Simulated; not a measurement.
Potential energy curve for SMILES CC (C₂H₆). The C1–H8 bond (C1 also carries C, H, H; H8 carries nothing else) is stretched with both fragments frozen at the PBE0/def2-TZVP optimised geometry.

Levels: RKS-PBE = restricted PBE/cc-pVTZ; UKS-PBE = unrestricted PBE/cc-pVTZ; MRCISD+Q = FIC MRCISD+Q on CASSCF(2,2)/cc-pVTZ, frozen core.

Energies relative to the lowest point of each curve near equilibrium, in eV; the last columns give the difference from MRCISD+Q:

```
R / Å  RKS-PBE  UKS-PBE  MRCISD+Q  RKS-PBE − MRCISD+Q  UKS-PBE − MRCISD+Q
-----  -------  -------  --------  ------------------  ------------------
0.82     2.213    2.213     2.164               0.049               0.049
0.88     1.186    1.186     1.143               0.044               0.044
0.93     0.632    0.632     0.596               0.036               0.036
0.99     0.231    0.231     0.207               0.024               0.024
1.02     0.114    0.114     0.097               0.017               0.017
1.06     0.025    0.025     0.017               0.008               0.008
1.09     0.000    0.000     0.000               0.000               0.000
1.12     0.005    0.005     0.013              -0.008              -0.008
1.14     0.022    0.022     0.035              -0.013              -0.013
1.19     0.106    0.106     0.132              -0.026              -0.026
1.25     0.267    0.267     0.308              -0.042              -0.042
1.35     0.625    0.625     0.691              -0.066              -0.066
1.47     1.130    1.130     1.220              -0.090              -0.090
1.64     1.873    1.873     1.983              -0.109              -0.109
1.80     2.535    2.535     2.640              -0.105              -0.105
1.96     3.131    3.131     3.206              -0.076              -0.076
2.19     3.861    3.861     3.845               0.016               0.016
2.40     4.403    4.312     4.256               0.147               0.056
2.67     4.949    4.604     4.588               0.361               0.016
2.96     5.384    4.743     4.776               0.609              -0.033
3.27     5.718    4.804     4.869               0.849              -0.065
3.79     6.070    4.838     4.923               1.147              -0.085
```

RKS-PBE is furthest from MRCISD+Q at 3.79 (1.147 eV, above); its mean absolute difference over the points is 0.175 eV.

UKS-PBE is furthest from MRCISD+Q at 1.64 (-0.109 eV, below); its mean absolute difference over the points is 0.045 eV.

The restricted form behind RKS-PBE keeps the bonding electrons paired and can't separate into open-shell fragments. The unrestricted determinant behind UKS-PBE is spin-contaminated at 2.40 to 3.79 Å (<S²> up to 1.0, against 0.00 for a pure singlet).
